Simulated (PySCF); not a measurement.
CH6AlAsF2, singlet, geometry from GFN2-xTB (such geometries of metal compounds can be far from the true shape), atoms displaced at random by about 0.08 Å a coordinate; DF-B3LYP/STO-3G, gradient in PySCF.

Input for PySCF:
```python
from pyscf import gto, scf, dft

mol = gto.M(
    atom='''
Al   -0.137377    0.559922    1.043975
F     1.265185    0.712399    1.150144
F    -0.995568   -0.600598    1.804077
C    -1.270588    2.201324    0.456580
H    -1.467495    2.848948    1.086593
H    -2.456505    1.938300   -0.070383
H    -0.960047    2.585207   -0.494971
As    0.290589   -0.796429   -0.956950
H     1.250238   -1.688270   -0.653242
H     1.427208   -0.046118   -1.820244
H     0.021961   -1.693334   -2.404095
''',
    basis='sto-3g',
    charge=0,
    spin=0,
    verbose=3,
)

mf = dft.RKS(mol)
mf.xc = 'b3lyp'
mf = mf.density_fit(auxbasis='def2-universal-jkfit')
mf.kernel()
g = mf.nuc_grad_method()
grad = g.kernel()
```

Predict the main parts of the log of this PySCF run.


```
converged SCF energy = -2688.03016476271
--------------- DFRKS gradients ---------------
         x                y                z
0 Al     0.3265866493    -0.0266206610     0.0202708900
1 F    -0.2813785337    -0.0299273079    -0.0292497122
2 F    -0.0042722069     0.0026132931    -0.0107245282
3 C     0.0378523349     0.2217482224     0.1811396956
4 H     0.0364123545    -0.1589342088    -0.1454330815
5 H    -0.0773800777    -0.0012804220    -0.0548188035
6 H    -0.0304866551    -0.0244149155     0.0064808108
7 As    -0.0052750883    -0.0054956697     0.1467025639
8 H    -0.0404995011     0.0449921698    -0.0266684223
9 H     0.0366708965     0.0114150619    -0.0294030977
10 H     0.0015048826    -0.0340919307    -0.0584289051
----------------------------------------------
```
